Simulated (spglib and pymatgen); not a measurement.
# Sr₃Cr₂O₈: one structure

Sr$_{3}$Cr$_{2}$O$_{8}$: trigonal, a = 5.5577 Å, b = 5.5577 Å, c = 20.2222 Å, α = 90.00°, β = 90.00°, γ = 120.00°.

Q: Give the spacings of the planes (122) and (2 1 -1) and the angle between them.

A: d(122) = 1.790 Å, d(2 1 -1) = 1.812 Å, angle between normals 26.6°; both lie in the zone [-4 5 -3].

Q: Compute d for (-1 2 0) and (3 -2 -1) and their interplanar angle.

A: d(-1 2 0) = 2.779 Å, d(3 -2 -1) = 1.812 Å, angle between normals 130.7°; both lie in the zone [-2 -1 -4].

Q: Give the spacings of the planes (101) and (122) and the angle between them.

A: d(101) = 4.682 Å, d(122) = 1.790 Å, angle between normals 40.1°; both lie in the zone [-2 -1 2].

The structure is the DFT-relaxed one (GGA, GGA+U or r2SCAN) of Materials Project entry mp-18833. Analysis: spglib and pymatgen, 0.01 Å.
